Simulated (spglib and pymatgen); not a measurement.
SrCu₃(SnO₃)₄: cubic, a = 7.8004 Å, b = 7.8004 Å, c = 7.8004 Å, α = 90.00°, β = 90.00°, γ = 90.00°.

Q: Compute d for (-1 3 2) and (2 3 -1) and their interplanar angle.

A: d(-1 3 2) = 2.085 Å, d(2 3 -1) = 2.085 Å, angle between normals 69.1°; both lie in the zone [-3 1 -3].

Q: Give the spacings of the planes (102) and (331) and the angle between them.

A: d(102) = 3.488 Å, d(331) = 1.790 Å, angle between normals 59.1°; both lie in the zone [-6 5 3].

Q: Give the spacings of the planes (-2 0 3) and (3 -2 -1) and the angle between them.

A: d(-2 0 3) = 2.163 Å, d(3 -2 -1) = 2.085 Å, angle between normals 131.8°; both lie in the zone [674].

Structure: Materials Project mp-17119, relaxed with DFT. (spglib and pymatgen; tolerance 0.01 Å.)
